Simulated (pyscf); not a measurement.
H₃C–O–CH=O (SMILES COC=O) -> H₃C–O–CH=O (SMILES COC=O) (group migration; singlet surface; C–O broken, C–O formed). Structures and frequencies: ωB97X-D3(BJ)/def2-SVP in PySCF. Correlated levels are frozen-core, on RHF or UHF. ΔMP2 is the change of the MP2 total energy from the triple- to the quadruple-zeta basis. Energies in kcal/mol from the reactant's lowest minimum found.

```tsv
level	barrier	reaction energy
PBE/def2-TZVP	46.2	0.0
B3LYP-D3(BJ)/def2-TZVP	[?]	0.0
PBE0-D3(BJ)/def2-TZVP	54.9	0.0
ωB97M-D3(BJ)/def2-TZVP	55.4	0.0
HF/def2-TZVP	69.8	0.0
MP2/def2-QZVPP	57.1	0.0
CCSD(T)/def2-TZVPP + ΔMP2(QZVPP)	[?]	0.0
```

What belongs in the gaps?


- B3LYP-D3(BJ)/def2-TZVP, barrier: 51.7
- CCSD(T)/def2-TZVPP + ΔMP2(QZVPP), barrier: 54.6

H₃C–O–CH=O lies 17.0 kcal/mol over its isomer H₃C–C(=O)–OH, and others may lie lower still (electronic energy, ωB97M-D3(BJ)). This is the saddle that the search found; another between the same sides may lie lower. The CCSD(T) − MP2 part came from the unnamed code, without density fitting, on the same reference.
